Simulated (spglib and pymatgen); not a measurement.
# CsGaH$_{4}$ in Pnma

Space group Pnma (No. 62); a = 10.1964 Å, b = 6.1049 Å, c = 8.1117 Å, α = β = γ = 90.00°

```
atom  site  symmetry       x       y       z
----  ----  --------  ------  ------  ------
Cs      4c       .m.  0.1846  0.2500  0.6643
Ga      4c       .m.  0.0600  0.2500  0.1963
H       4c       .m.  0.4164  0.2500  0.3793
H       4c       .m.  0.1713  0.2500  0.0582
H       8d         1  0.0793  0.0381  0.3111
```

### Question
List all atoms of the conventional cell.

### Answer
24 atoms, in fractional coordinates:

```tsv
atom	x	y	z
Cs	0.1846	0.2500	0.6643
Cs	0.3154	0.7500	0.1643
Cs	0.6846	0.2500	0.8357
Cs	0.8154	0.7500	0.3357
Ga	0.0600	0.2500	0.1963
Ga	0.4400	0.7500	0.6963
Ga	0.5600	0.2500	0.3037
Ga	0.9400	0.7500	0.8037
H	0.0836	0.7500	0.8793
H	0.4164	0.2500	0.3793
H	0.5836	0.7500	0.6207
H	0.9164	0.2500	0.1207
H	0.1713	0.2500	0.0582
H	0.3287	0.7500	0.5582
H	0.6713	0.2500	0.4418
H	0.8287	0.7500	0.9418
H	0.0793	0.0381	0.3111
H	0.0793	0.4619	0.3111
H	0.4207	0.5381	0.8111
H	0.4207	0.9619	0.8111
H	0.5793	0.0381	0.1889
H	0.5793	0.4619	0.1889
H	0.9207	0.5381	0.6889
H	0.9207	0.9619	0.6889
```

The structure is the DFT-relaxed one (GGA, GGA+U or r2SCAN) of Materials Project entry mp-1191351. Analysis: spglib and pymatgen, 0.01 Å.
